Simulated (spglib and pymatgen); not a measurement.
**TmSbO₄ in P-1**

```cif
data_O16Sb4Tm4
_chemical_formula_sum 'Tm4 Sb4 O16'
_space_group_name_H-M_alt 'P-1'
_space_group_IT_number 2
_space_group_name_Hall '-P 1'
_cell_length_a 5.27650
_cell_length_b 7.41256
_cell_length_c 7.52594
_cell_angle_alpha 81.477
_cell_angle_beta 88.218
_cell_angle_gamma 89.679
loop_
_space_group_symop_operation_xyz
  'x, y, z'
  '-x, -y, -z'
loop_
_atom_site_label
_atom_site_type_symbol
_atom_site_symmetry_multiplicity
_atom_site_Wyckoff_symbol
_atom_site_fract_x
_atom_site_fract_y
_atom_site_fract_z
_atom_site_occupancy
Tm1 Tm 2 i 0.73580 0.61550 0.13330 1
Tm2 Tm 2 i 0.78430 0.11140 0.15460 1
Sb1 Sb 2 i 0.23790 0.80670 0.33570 1
Sb2 Sb 2 i 0.27460 0.30940 0.33580 1
O1 O 2 i 0.08960 0.31150 0.56740 1
O2 O 2 i 0.39490 0.56190 0.32650 1
O3 O 2 i 0.12230 0.06290 0.33000 1
O4 O 2 i 0.59950 0.19290 0.43040 1
O5 O 2 i 0.03850 0.82560 0.11180 1
O6 O 2 i 0.48880 0.32280 0.10950 1
O7 O 2 i 0.46680 0.11860 0.81490 1
O8 O 2 i 0.00230 0.38460 0.17080 1
```

Task: Decompose the zone-centre vibrations into irreducible representations and say which are IR or Raman active.

Result: Point group -1, 24 atoms in the primitive cell, 72 modes. Γ = 36Ag + 36Au. Acoustic: 3Au. IR active: 33Au. Raman active: 36Ag. Silent: none. (Labels as in phonopy's character tables, standard setting.)

Structure: Materials Project mp-1207831, relaxed with DFT. (spglib and pymatgen; tolerance 0.01 Å.)
